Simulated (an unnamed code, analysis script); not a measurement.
# Fixed-spin-moment curve of YCo4B, part 2 of 3

Wanted: E(M), the field that holds each moment, and the spin susceptibility of YCo4B.

unnamed code; PBE, PAW set soft_2.

So far. Step 3 (Denser mesh): The run ends ferromagnetic on the main sites, with smaller opposed moments on others, with a net moment of 7.41 μB a cell, against 7.37 μB on the first mesh. Step 4 (Without spin): The free collinear run lies 517 meV below it.

## (5) Without spin, levels printed

Level of this step: unnamed-code DFT without spin polarisation; PBE, PAW default (unnamed code).

File input.yaml:

```yaml
crystal:
  lattice:
    - [5.02, 0.0, 0.0]
    - [-2.51, 4.347447527, 0.0]
    - [0.0, 0.0, 6.893]
  atoms:
    - { symbol: "Y", position: [0.0, 0.0, 0.5] }
    - { symbol: "Y", position: [0.0, 0.0, 0.0] }
    - { symbol: Co, position: [0.3333333333, 0.6666666667, 0.0] }
    - { symbol: Co, position: [0.6666666667, 0.3333333333, 0.0] }
    - { symbol: Co, position: [0.5, 0.0, 0.283] }
    - { symbol: Co, position: [0.5, 0.5, 0.283] }
    - { symbol: Co, position: [0.0, 0.5, 0.283] }
    - { symbol: Co, position: [0.0, 0.5, 0.717] }
    - { symbol: Co, position: [0.5, 0.5, 0.717] }
    - { symbol: Co, position: [0.5, 0.0, 0.717] }
    - { symbol: B, position: [0.3333333333, 0.6666666667, 0.5] }
    - { symbol: B, position: [0.6666666667, 0.3333333333, 0.5] }
kpoints:
  mp_grid: { grid: [9, 9, 6] }
hamiltonian:
  xc: pbe
scf:
  occupations: { method: fermi_dirac, width: 0.05 }
  max_iter: 120
  convergence: { dr2_threshold: 1.0e-08 }
basis:
  ecutwfc: 420.0
output:
  eigenvalues: true
```

On the command line:

```bash
> dft run input.yaml --threads 1 --pin off --max-ram 2560MiB --backend cpu --events-out ev --progress --plain --runs-dir out
```

Numbers of over 12 decimals in the logs are rounded to 6 here.

Log:

```text
[...]
Crystal: 12 atoms, lattice volume = 150.434 Å³
Basis set: ecut = 420 eV, 2957 PW (Γ)
Bands: 99, of which v1, the nominal top of the filled ones, is band 82 counted from 1 (81 counted from 0)
Symmetry: 24 space group operations
[...]
k-points: 48 of 486
[...]
--- Band table (eV; the first three rows and the last of 48) ---
  k-point 0: bands = [... 78 lower, 15.2351, 15.2707, 15.6642, 15.6642, 15.9430, 15.9430, 16.0867, 16.2044, ... 13 higher]
  k-point 1: bands = [... 78 lower, 15.2888, 15.2888, 15.5247, 15.5247, 16.1753, 16.2044, 16.2109, 16.2159, ... 13 higher]
  k-point 2: bands = [... 78 lower, 15.2785, 15.2785, 15.4318, 15.4318, 16.2045, 16.2107, 16.3067, 16.4178, ... 13 higher]
  k-point 47: bands = [... 78 lower, 15.2366, 15.3144, 15.3856, 15.4871, 15.4871, 15.6056, 15.6141, 15.7439, ... 13 higher]
[key lines of the parts left out:]
SCF converged after 10 iterations
Free energy (F): -49021.463075 eV
Fermi energy:    15.604609 eV
```

The job ended after 33 s (1 thread of Arm Neoverse V2, shared host; peak memory 0.74 GiB).

## (6) Total moment fixed at 1.333 μB

Two Fermi levels, one a spin, hold the total moment exactly, which reaches states that a free run would leave.

File input.yaml:

```yaml
crystal:
  lattice:
    - [5.02, 0.0, 0.0]
    - [-2.51, 4.347447527, 0.0]
    - [0.0, 0.0, 6.893]
  atoms:
    - { symbol: "Y", position: [0.0, 0.0, 0.5] }
    - { symbol: "Y", position: [0.0, 0.0, 0.0] }
    - { symbol: Co, position: [0.3333333333, 0.6666666667, 0.0], spin: 0.1668 }
    - { symbol: Co, position: [0.6666666667, 0.3333333333, 0.0], spin: 0.1666 }
    - { symbol: Co, position: [0.5, 0.0, 0.283], spin: 0.1666 }
    - { symbol: Co, position: [0.5, 0.5, 0.283], spin: 0.1666 }
    - { symbol: Co, position: [0.0, 0.5, 0.283], spin: 0.1666 }
    - { symbol: Co, position: [0.0, 0.5, 0.717], spin: 0.1666 }
    - { symbol: Co, position: [0.5, 0.5, 0.717], spin: 0.1666 }
    - { symbol: Co, position: [0.5, 0.0, 0.717], spin: 0.1666 }
    - { symbol: B, position: [0.3333333333, 0.6666666667, 0.5] }
    - { symbol: B, position: [0.6666666667, 0.3333333333, 0.5] }
magnetization:
  spin_polarized: true
  initial_magnetization: 1.333
  spin_locking: { lock_magnetization: hard }
kpoints:
  mp_grid: { grid: [9, 9, 6] }
hamiltonian:
  xc: pbe
scf:
  occupations: { method: fermi_dirac, width: 0.05 }
  max_iter: 120
  convergence: { dr2_threshold: 1.0e-08 }
basis:
  ecutwfc: 420.0
```

Log:

```text
Engine: dft, aarch64-unknown-linux-gnu
Pseudopotentials: kind: paw
Pseudopotential: Y, paw, valence charge 11, recommended cutoff 420 eV (normal), Y.paw
Pseudopotential: Co, paw, valence charge 17, recommended cutoff 420 eV (normal), Co.paw
Pseudopotential: B, paw, valence charge 3, recommended cutoff 420 eV (normal), B.paw
Functional definition: PBE
  parameter kappa = 0.804
  parameter beta = 0.066725
  exchange = pbe_x(kappa = kappa, mu = beta*pi^2/3)
  correlation = pbe_c(beta = beta)
Crystal: 12 atoms, lattice volume = 150.434 Å³
Basis set: ecut = 420 eV, 2957 PW (Γ)
Bands: 100, of which v1, the nominal top of the filled ones, is band 82 counted from 1 (81 counted from 0)
Symmetry: 12 space group operations
Space group: P-6m2 (ITA 187), of the structure as read, at distance tolerance 5.3e-5 Å
Magnetic group: BNS 187.209 (UNI 1439), of the structure as read, at distance tolerance 5.3e-5 Å
k-points: 48 of 486 (time reversal used)
Non-local potential: Y, projectors of the file, l = 0: 3, l = 1: 2, l = 2: 2, l = 3: 1
Non-local potential: Co, projectors of the file, l = 0: 3, l = 1: 2, l = 2: 3, l = 3: 1
Non-local potential: B, projectors of the file, l = 0: 2, l = 1: 2, l = 2: 1
PAW form: soft (Blöchl's): semilocal exchange-correlation on the pseudo side does not see the compensation charge
PAW one-centre angular grid: Y, 590 points (default); XC on 64 Gauss nodes
PAW one-centre angular grid: Co, 590 points (default); XC on 64 Gauss nodes
PAW one-centre angular grid: B, 110 points (default); XC on 64 Gauss nodes
Initial density: superposition of atomic densities (chi_scale 0.1, normalization cell, long waves kept (reshape's long-wave potential 0.00 eV rms))
Starting moments: Σ|m| = 1.333 μB on 8 of 12 sites
Initial wavefunctions: pseudopotential atomic-orbital guess
Functional: x = pbe(κ = 0.804, μ = 0.219515), c = pbe(β = 0.066725)
SCF iter   1: F=—  HF=-49027.468678 eV  |F-HF|=—  |Δ(HF+E_count)|=         —  Δρ=1.06e-1 (↑1.01e-1 ↓1.06e-1)  dr2=4.40e1  dr2_m=1.08e0  M=1.333 μB ∫|m|=1.629 μB  β_m=0.30  ethr=3.10e-3  ⟨swp⟩=5.2  Hψ=29360  notcnv=0  defer=92
preconditioner: auto → Kerker (q_TF=auto, 2.768 Å⁻¹)  [metal: Δε(μ)=0.002 eV  Ē_g=7.309 eV  σ=0.050 eV  W_gap=0.01  n_scr=54 (ndim 8)  ℏωp=29.7 eV  f_vac=0.000  D(μ)=23.82/eV (n_scr^D=412)]
spin=Collinear: Kerker preconditioning applied to the charge; magnetization (m = ρ↑ − ρ↓) channel mixes plain (no charge-response kernel on spin).
SCF iter   2: F=—  HF=-49013.444643 eV  |F-HF|=—  |Δ(HF+E_count)|=    1.40e1  Δρ=4.26e-2 (↑3.82e-2 ↓4.26e-2)  dr2=2.76e0  dr2_m=1.89e0  M=1.333 μB ∫|m|=2.159 μB  β_m=0.33  ethr=3.10e-3  ⟨swp⟩=2.9  Hψ=20777  notcnv=0  defer=379
SCF iter   3: F=—  HF=-49015.729298 eV  |F-HF|=—  |Δ(HF+E_count)|=    2.28e0  Δρ=2.99e-2 (↑2.95e-2 ↓2.99e-2)  dr2=1.31e0  dr2_m=9.77e-1  M=1.333 μB ∫|m|=2.305 μB  β_m=0.65  ethr=1.68e-3  ⟨swp⟩=2.0  Hψ=11949  notcnv=0  defer=436
[...]
SCF iter   7: F=—  HF=-49021.485236 eV  |F-HF|=—  |Δ(HF+E_count)|=   6.30e-2  Δρ=3.55e-3 (↑3.14e-3 ↓3.55e-3)  dr2=4.39e-2  dr2_m=1.10e-3  M=1.333 μB ∫|m|=2.077 μB  β_m=0.81  ethr=9.21e-5  ⟨swp⟩=2.1  Hψ=16212  notcnv=0  defer=501
SCF iter   8: F=—  HF=-49021.517367 eV  |F-HF|=—  |Δ(HF+E_count)|=   3.21e-2  Δρ=6.10e-4 (↑6.10e-4 ↓5.89e-4)  dr2=1.39e-3  dr2_m=7.43e-6  M=1.333 μB ∫|m|=2.100 μB  β_m=0.90  ethr=2.68e-5  ⟨swp⟩=2.0  Hψ=14795  notcnv=0  defer=503
SCF iter   9: F=—  HF=-49021.519212 eV  |F-HF|=—  |Δ(HF+E_count)|=   1.84e-3  Δρ=6.10e-4 (↑4.26e-4 ↓6.10e-4)  dr2=1.15e-3  dr2_m=4.78e-5  M=1.333 μB ∫|m|=2.107 μB  β_m=0.86  ethr=8.46e-7  ⟨swp⟩=2.0  Hψ=17157  notcnv=0  defer=503
SCF iter  10: F=—  HF=-49021.519351 eV  |F-HF|=—  |Δ(HF+E_count)|=   1.39e-4  Δρ=3.84e-4 (↑3.76e-4 ↓3.84e-4)  dr2=5.76e-4  dr2_m=2.78e-5  M=1.333 μB ∫|m|=2.111 μB  β_m=0.69  ethr=7.03e-7  ⟨swp⟩=2.0  Hψ=16040  notcnv=0  defer=503
[...]
SCF iter  22: F=-49021.519386 eV  HF=-49021.519386 eV  |F-HF|=3.06e-7  |Δ(HF+E_count)|=   8.76e-7  Δρ=5.21e-5 (↑5.21e-5 ↓4.63e-5)  dr2=8.63e-8  dr2_m=3.32e-6  M=1.333 μB ∫|m|=2.118 μB  β_m=0.44  ethr=1.36e-10  ⟨swp⟩=2.8  Hψ=19591  notcnv=0  defer=503
SCF iter  23: F=-49021.519387 eV  HF=-49021.519388 eV  |F-HF|=4.86e-7  |Δ(HF+E_count)|=   1.80e-6  Δρ=7.31e-5 (↑6.79e-5 ↓7.31e-5)  dr2=1.08e-7  dr2_m=6.83e-6  M=1.333 μB ∫|m|=2.117 μB  β_m=0.76  ethr=5.26e-11  ⟨swp⟩=3.0  Hψ=21718  notcnv=0  defer=503
SCF iter  24: F=-49021.519392 eV  HF=-49021.519393 eV  |F-HF|=1.24e-6  |Δ(HF+E_count)|=   5.35e-6  Δρ=1.15e-4 (↑1.05e-4 ↓1.15e-4)  dr2=2.95e-7  dr2_m=1.67e-5  M=1.333 μB ∫|m|=2.117 μB  β_m=0.59  ethr=5.26e-11  ⟨swp⟩=3.6  Hψ=26558  notcnv=0  defer=503
SCF iter  25: F=-49021.519407 eV  HF=-49021.519411 eV  |F-HF|=3.85e-6  |Δ(HF+E_count)|=   1.77e-5  Δρ=1.94e-4 (↑1.94e-4 ↓1.87e-4)  dr2=5.99e-7  dr2_m=4.97e-5  M=1.333 μB ∫|m|=2.116 μB  β_m=0.67  ethr=5.26e-11  ⟨swp⟩=4.0  Hψ=28910  notcnv=0  defer=503
SCF iter  26: F=-49021.519454 eV  HF=-49021.519469 eV  |F-HF|=1.50e-5  |Δ(HF+E_count)|=   5.85e-5  Δρ=4.10e-4 (↑3.71e-4 ↓4.10e-4)  dr2=2.53e-6  dr2_m=2.10e-4  M=1.333 μB ∫|m|=2.112 μB  β_m=0.58  ethr=5.26e-11  ⟨swp⟩=4.2  Hψ=30007  notcnv=0  defer=503
SCF iter  27: F=-49021.519650 eV  HF=-49021.519756 eV  |F-HF|=1.06e-4  |Δ(HF+E_count)|=   2.87e-4  Δρ=1.04e-3 (↑1.01e-3 ↓1.04e-3)  dr2=6.48e-6  dr2_m=1.46e-3  M=1.333 μB ∫|m|=2.100 μB  β_m=0.79  ethr=5.26e-11  ⟨swp⟩=4.8  Hψ=32471  notcnv=0  defer=503
SCF iter  28: F=-49021.520661 eV  HF=-49021.521764 eV  |F-HF|=1.10e-3  |Δ(HF+E_count)|=   2.01e-3  Δρ=3.31e-3 (↑3.30e-3 ↓3.31e-3)  dr2=2.47e-5  dr2_m=1.51e-2  M=1.333 μB ∫|m|=2.063 μB  β_m=0.64  ethr=5.26e-11  ⟨swp⟩=5.3  Hψ=37233  notcnv=0  defer=503
SCF iter  29: F=-49021.529020 eV  HF=-49021.544242 eV  |F-HF|=1.52e-2  |Δ(HF+E_count)|=   2.25e-2  Δρ=1.23e-2 (↑1.23e-2 ↓1.21e-2)  dr2=3.99e-4  dr2_m=2.05e-1  M=1.333 μB ∫|m|=1.962 μB  β_m=0.40  ethr=5.26e-11  ⟨swp⟩=5.6  Hψ=40266  notcnv=0  defer=503
SCF iter  30: F=-49021.546462 eV  HF=-49021.600813 eV  |F-HF|=5.44e-2  |Δ(HF+E_count)|=   5.66e-2  Δρ=2.33e-2 (↑2.33e-2 ↓2.12e-2)  dr2=1.51e-2  dr2_m=6.81e-1  M=1.333 μB ∫|m|=2.930 μB  β_m=0.28  ethr=5.26e-11  ⟨swp⟩=5.9  Hψ=44353  notcnv=0  defer=500
SCF iter  31: F=-49021.542894 eV  HF=-49021.616345 eV  |F-HF|=7.35e-2  |Δ(HF+E_count)|=   1.55e-2  Δρ=2.62e-2 (↑2.62e-2 ↓2.38e-2)  dr2=4.07e-2  dr2_m=8.56e-1  M=1.333 μB ∫|m|=3.440 μB  β_m=0.28  ethr=5.26e-11  ⟨swp⟩=6.0  Hψ=42833  notcnv=0  defer=497  recentre
```

The job ended after 10 min (1 thread; peak memory 1.1 GiB).

The run was cut off at the time left to it in the session, and no result is taken from it.

## (7) Total moment fixed at 2.667 μB

File input.yaml:

```yaml
crystal:
  lattice:
    - [5.02, 0.0, 0.0]
    - [-2.51, 4.347447527, 0.0]
    - [0.0, 0.0, 6.893]
  atoms:
    - { symbol: "Y", position: [0.0, 0.0, 0.5] }
    - { symbol: "Y", position: [0.0, 0.0, 0.0] }
    - { symbol: Co, position: [0.3333333333, 0.6666666667, 0.0], spin: 0.3332 }
    - { symbol: Co, position: [0.6666666667, 0.3333333333, 0.0], spin: 0.3334 }
    - { symbol: Co, position: [0.5, 0.0, 0.283], spin: 0.3334 }
    - { symbol: Co, position: [0.5, 0.5, 0.283], spin: 0.3334 }
    - { symbol: Co, position: [0.0, 0.5, 0.283], spin: 0.3334 }
    - { symbol: Co, position: [0.0, 0.5, 0.717], spin: 0.3334 }
    - { symbol: Co, position: [0.5, 0.5, 0.717], spin: 0.3334 }
    - { symbol: Co, position: [0.5, 0.0, 0.717], spin: 0.3334 }
    - { symbol: B, position: [0.3333333333, 0.6666666667, 0.5] }
    - { symbol: B, position: [0.6666666667, 0.3333333333, 0.5] }
magnetization:
  spin_polarized: true
  initial_magnetization: 2.667
  spin_locking: { lock_magnetization: hard }
kpoints:
  mp_grid: { grid: [9, 9, 6] }
hamiltonian:
  xc: pbe
scf:
  occupations: { method: fermi_dirac, width: 0.05 }
  max_iter: 120
  convergence: { dr2_threshold: 1.0e-08 }
basis:
  ecutwfc: 420.0
```

Log:

```text
[...]
Crystal: 12 atoms, lattice volume = 150.434 Å³
Basis set: ecut = 420 eV, 2957 PW (Γ)
Bands: 101, of which v1, the nominal top of the filled ones, is band 82 counted from 1 (81 counted from 0)
Symmetry: 12 space group operations
[...]
k-points: 48 of 486 (time reversal used)
[...]
Starting moments: Σ|m| = 2.667 μB on 8 of 12 sites
[...]
Free energy (F): -49021.618448 eV
[...]
Internal energy: -49021.453931 eV  (E = F + TS)
E sigma→0 (E₀):  -49021.536190 eV
Entropy (-TS):   -0.164517 eV (-13.710 meV/atom)
Fermi energy:    15.639507 (↑ 15.557098, ↓ 15.721917) eV
[...]
[key lines of the parts left out:]
SCF converged after 19 iterations
Magnetization: 2.6670 μB (83.3335 up, 80.6665 down)
```

Run time: 5.1 min. Hardware: 1 thread; peak memory 1.2 GiB.

The energy is -155 meV from the state without spin, and the largest site carries 1.11 μB.

## (8) Total moment fixed at 6.667 μB

File input.yaml:

```yaml
crystal:
  lattice:
    - [5.02, 0.0, 0.0]
    - [-2.51, 4.347447527, 0.0]
    - [0.0, 0.0, 6.893]
  atoms:
    - { symbol: "Y", position: [0.0, 0.0, 0.5] }
    - { symbol: "Y", position: [0.0, 0.0, 0.0] }
    - { symbol: Co, position: [0.3333333333, 0.6666666667, 0.0], spin: 0.8332 }
    - { symbol: Co, position: [0.6666666667, 0.3333333333, 0.0], spin: 0.8334 }
    - { symbol: Co, position: [0.5, 0.0, 0.283], spin: 0.8334 }
    - { symbol: Co, position: [0.5, 0.5, 0.283], spin: 0.8334 }
    - { symbol: Co, position: [0.0, 0.5, 0.283], spin: 0.8334 }
    - { symbol: Co, position: [0.0, 0.5, 0.717], spin: 0.8334 }
    - { symbol: Co, position: [0.5, 0.5, 0.717], spin: 0.8334 }
    - { symbol: Co, position: [0.5, 0.0, 0.717], spin: 0.8334 }
    - { symbol: B, position: [0.3333333333, 0.6666666667, 0.5] }
    - { symbol: B, position: [0.6666666667, 0.3333333333, 0.5] }
magnetization:
  spin_polarized: true
  initial_magnetization: 6.667
  spin_locking: { lock_magnetization: hard }
kpoints:
  mp_grid: { grid: [9, 9, 6] }
hamiltonian:
  xc: pbe
scf:
  occupations: { method: fermi_dirac, width: 0.05 }
  max_iter: 120
  convergence: { dr2_threshold: 1.0e-08 }
basis:
  ecutwfc: 420.0
```

Log:

```text
[...]
Crystal: 12 atoms, lattice volume = 150.434 Å³
Basis set: ecut = 420 eV, 2957 PW (Γ)
Bands: 103, of which v1, the nominal top of the filled ones, is band 82 counted from 1 (81 counted from 0)
Symmetry: 12 space group operations
[...]
k-points: 48 of 486 (time reversal used)
[...]
Starting moments: Σ|m| = 6.667 μB on 8 of 12 sites
[...]
Free energy (F): -49021.957466 eV
[...]
Internal energy: -49021.826375 eV  (E = F + TS)
E sigma→0 (E₀):  -49021.891920 eV
Entropy (-TS):   -0.131091 eV (-10.924 meV/atom)
Fermi energy:    15.712567 (↑ 15.660130, ↓ 15.765005) eV
[...]
[key lines of the parts left out:]
SCF converged after 18 iterations
Magnetization: 6.6670 μB (85.3335 up, 78.6665 down)
```

It took 4.8 min on 1 thread; peak memory 1.3 GiB.

The energy is -494 meV from the state without spin, and the largest site carries 1.59 μB, while atom no. 2 (Y) stands against the total with -0.12 μB.

## (9) Total moment fixed at 12 μB

File input.yaml:

```yaml
crystal:
  lattice:
    - [5.02, 0.0, 0.0]
    - [-2.51, 4.347447527, 0.0]
    - [0.0, 0.0, 6.893]
  atoms:
    - { symbol: "Y", position: [0.0, 0.0, 0.5] }
    - { symbol: "Y", position: [0.0, 0.0, 0.0] }
    - { symbol: Co, position: [0.3333333333, 0.6666666667, 0.0], spin: 1.5 }
    - { symbol: Co, position: [0.6666666667, 0.3333333333, 0.0], spin: 1.5 }
    - { symbol: Co, position: [0.5, 0.0, 0.283], spin: 1.5 }
    - { symbol: Co, position: [0.5, 0.5, 0.283], spin: 1.5 }
    - { symbol: Co, position: [0.0, 0.5, 0.283], spin: 1.5 }
    - { symbol: Co, position: [0.0, 0.5, 0.717], spin: 1.5 }
    - { symbol: Co, position: [0.5, 0.5, 0.717], spin: 1.5 }
    - { symbol: Co, position: [0.5, 0.0, 0.717], spin: 1.5 }
    - { symbol: B, position: [0.3333333333, 0.6666666667, 0.5] }
    - { symbol: B, position: [0.6666666667, 0.3333333333, 0.5] }
magnetization:
  spin_polarized: true
  initial_magnetization: 12.0
  spin_locking: { lock_magnetization: hard }
kpoints:
  mp_grid: { grid: [9, 9, 6] }
hamiltonian:
  xc: pbe
scf:
  occupations: { method: fermi_dirac, width: 0.05 }
  max_iter: 120
  convergence: { dr2_threshold: 1.0e-08 }
basis:
  ecutwfc: 420.0
```

Log:

```text
[...]
Crystal: 12 atoms, lattice volume = 150.434 Å³
Basis set: ecut = 420 eV, 2957 PW (Γ)
Bands: 106, of which v1, the nominal top of the filled ones, is band 82 counted from 1 (81 counted from 0)
Symmetry: 24 space group operations
[...]
k-points: 48 of 486
[...]
Starting moments: Σ|m| = 12 μB on 8 of 12 sites
[...]
Free energy (F): -49021.111677 eV
[...]
Internal energy: -49020.995887 eV  (E = F + TS)
E sigma→0 (E₀):  -49021.053782 eV
Entropy (-TS):   -0.115790 eV (-9.649 meV/atom)
Fermi energy:    16.069584 (↑ 16.460546, ↓ 15.678622) eV
[...]
[key lines of the parts left out:]
SCF converged after 16 iterations
Magnetization: 12.0000 μB (88.0000 up, 76.0000 down)
```

Wall time 2.6 min (1 thread); peak memory 1.4 GiB.

The energy is 351 meV from the state without spin, and the largest site carries 1.90 μB.

5 more runs differ from these in the same keys alone and are tabled below.

(Part 2 of 3 ends here.)

[Logs and program files are shortened in this print: banners, set-up blocks, solver, clock and traceback lines can be left out without a mark of their own.]

[Logs are printed without paths, hosts, clocks, repeated set-up lines and the standing remarks that a program may print on its own settings, such as how far it seeks lower states.]

[Hosts, paths, dates, database ids (printed as entryN), source tags and the programs' standing remarks are cut or masked in the printed files.]
